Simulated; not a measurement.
**Whose spectrum is this?**

Method: r2SCAN, independent particles, without spin-orbit coupling, line width 0.15 eV (Gaussian); metals get a typed carrier damping. The response is along the first axis of the cell.

| E (eV) | Im ε |
| --- | --- |
| 0.00 | 0.00 |
| 0.50 | 0.00 |
| 1.00 | 0.00 |
| 1.50 | 0.02 |
| 2.00 | 7.19 |
| 2.50 | 18.20 |
| 3.00 | 27.53 |
| 3.50 | 12.81 |
| 4.00 | 11.80 |
| 4.50 | 15.15 |
| 5.00 | 12.40 |
| 5.50 | 10.37 |
| 6.00 | 9.44 |
| 6.50 | 6.82 |
| 7.00 | 4.88 |
| 7.50 | 4.48 |
| 8.00 | 3.99 |

Question: All candidates were run at this level. Which one is shown?
A. BeS (F-43m)
B. MoS2 (P6_3/mmc)
C. MgS (Fm-3m)

Answer: B. MoS2 (P6_3/mmc): least direct gap 1.76 eV, ε∞ = 15.02 along the first axis, strongest peak along the first axis at 3.05 eV. The others: MgS (Fm-3m), least direct gap 4.64 eV, ε∞ = 5.15 along the first axis, strongest peak along the first axis at 6.80 eV; BeS (F-43m), least direct gap 6.23 eV, ε∞ = 5.22 along the first axis, strongest peak along the first axis at 7.55 eV.

Wall times in the study that this comes from, which may hold more runs than are used here, on shared hosts:

| run | level | formula | atoms | k-mesh | cutoff | dense mesh | hardware | wall time |
| --- | --- | --- | --- | --- | --- | --- | --- | --- |
| SCF and bands | PBE | MoS2 | 6 | 8×8×2 | 420 eV | – | 4 threads of Arm Neoverse V2 | 2.4 s |
| SCF and optical response | r2SCAN | MoS2 | 6 | 8×8×2 | 500 eV | 9×9×2 | 4 threads of Arm Neoverse V2 | 70 s |
| SCF and bands | PBE | MgS | 2 | 7×7×7 | 420 eV | – | 4 threads of Intel Xeon 6975P-C (Granite Rapids) | 1.4 s |
| SCF and optical response | r2SCAN | MgS | 2 | 7×7×7 | 500 eV | 10×10×10 | 4 threads of Intel Xeon 6975P-C (Granite Rapids) | 5 s |
| SCF and bands | PBE | BeS | 2 | 8×8×8 | 420 eV | – | 2 threads of Arm Neoverse V1 | 1.2 s |
| SCF and optical response | r2SCAN | BeS | 2 | 8×8×8 | 500 eV | 11×11×11 | 2 threads of Arm Neoverse V1 | 16 s |
